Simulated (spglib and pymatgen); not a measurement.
Space group P-6m2 (No. 187); a = 3.173 Å, b = 3.173 Å, c = 15.119 Å, α = 90.00°, β = 90.00°, γ = 120.00°

```tsv
atom	site	symmetry	x	y	z
Li	1e	-6m2	0.6667	0.3333	0.0000
Mg	2g	3m.	0.0000	0.0000	0.1637
Mg	2i	3m.	0.6667	0.3333	0.3322
Mg	1b	-6m2	0.0000	0.0000	0.5000
```

Question: Expand the sites to the full conventional cell.

Answer: 6 atoms, in fractional coordinates:

```json
[
 {"atom": "Li", "x": "0.6667", "y": "0.3333", "z": "0.0000"},
 {"atom": "Mg", "x": "0.0000", "y": "0.0000", "z": "0.1637"},
 {"atom": "Mg", "x": "0.0000", "y": "0.0000", "z": "0.8363"},
 {"atom": "Mg", "x": "0.6667", "y": "0.3333", "z": "0.3322"},
 {"atom": "Mg", "x": "0.6667", "y": "0.3333", "z": "0.6678"},
 {"atom": "Mg", "x": "0.0000", "y": "0.0000", "z": "0.5000"}
]
```

Coordinates from mp-1094588 of the Materials Project (computed, not measured). By spglib and pymatgen, symprec 0.01 Å.
